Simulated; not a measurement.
Starting geometry of a relaxation: [Ge2H5]+ (intended: bonds 1 Ge–Ge, 5 Ge–H), torsions set: H3-Ge1-Ge2-H5 = 60 deg.

```xyz
7

Ge     1.2848    -0.1527     0.0191
Ge    -1.1851     0.1172    -0.0091
H      2.3468     0.9801    -0.0109
H      2.1711    -1.4223     0.0521
H     -1.4495     0.8386    -1.3008
H     -1.6893    -1.2964     0.0329
H     -1.4787     0.9355     1.2167
```
Charge +1, spin multiplicity 1.

Problem. What does the optimisation end at, by PBE-D3(BJ)/def2-TZVP, restricted?

Solution. After 6 energy evaluations the energy has fallen by 7.89 kJ/mol and the intended bonds are there. The end point (Cs): probably a shallow saddle point (51i cm⁻¹; another run reaches a lower structure with the same bonds). The set torsions now read 59°. The lowest imaginary mode moves mainly H4, H3, H5, H7. The symmetry of the start probably held the run here.
A push along the imaginary mode changes the energy by only -0.04 kJ/mol: the bonds are those of the previous point (now against before: another conformation or arrangement). The end point (C1): not proven a minimum (small imaginary modes left: 32i cm⁻¹). The set torsions now read 48°.

Final geometry:
Distances (Å): Ge1–Ge2 2.467, Ge1–H3 1.549, Ge1–H4 1.548, Ge2–H5 1.537, Ge2–H6 1.532, Ge2–H7 1.542; angles (°): Ge2–Ge1–H3 123.1, Ge2–Ge1–H4 125.9, H3–Ge1–H4 111.0, Ge1–Ge2–H5 102.8, Ge1–Ge2–H6 105.8, Ge1–Ge2–H7 99.6, H5–Ge2–H6 116.9, H5–Ge2–H7 113.4, H6–Ge2–H7 115.4.

Bonds are judged by distance (1.2 times the sum of covalent radii, 1.32 for bridging hydrogen, 1.5 where pieces are held stiffly; atoms across a flat four-ring of two O, N, S or halogen bridges, and doubly bridged s-block atoms, are not joined).
